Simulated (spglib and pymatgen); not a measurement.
Space group Pm-3m (No. 221); a = b = c = 3.239 Å, α = β = γ = 90.00°

```csv
atom,site,symmetry,x,y,z
Be,3c,4/mm.m,0.0000,0.5000,0.5000
Fe,1a,m-3m,0.0000,0.0000,0.0000
```

All Fe atoms are moved by 0.15 Å along [010], the rest is kept.

Q: Which space group has the crystal after this change?

A: Tetragonal, point group 4mm (order 8, from 48), Pearson symbol tP4. Sites in one of the equivalent settings:

Space group P4mm (No. 99); a = b = c = 3.2390 Å, α = β = γ = 90.00°

```json
[
 {"atom": "Be", "site": "2c", "symmetry": "2mm.", "x": "0.0000", "y": "0.5000", "z": "0.5000"},
 {"atom": "Be", "site": "1b", "symmetry": "4mm", "x": "0.5000", "y": "0.5000", "z": "0.0000"},
 {"atom": "Fe", "site": "1a", "symmetry": "4mm", "x": "0.0000", "y": "0.0000", "z": "0.0463"}
]
```

The structure is the DFT-relaxed one (GGA, GGA+U or r2SCAN) of Materials Project entry mp-983590. (spglib and pymatgen; tolerance 0.01 Å.)
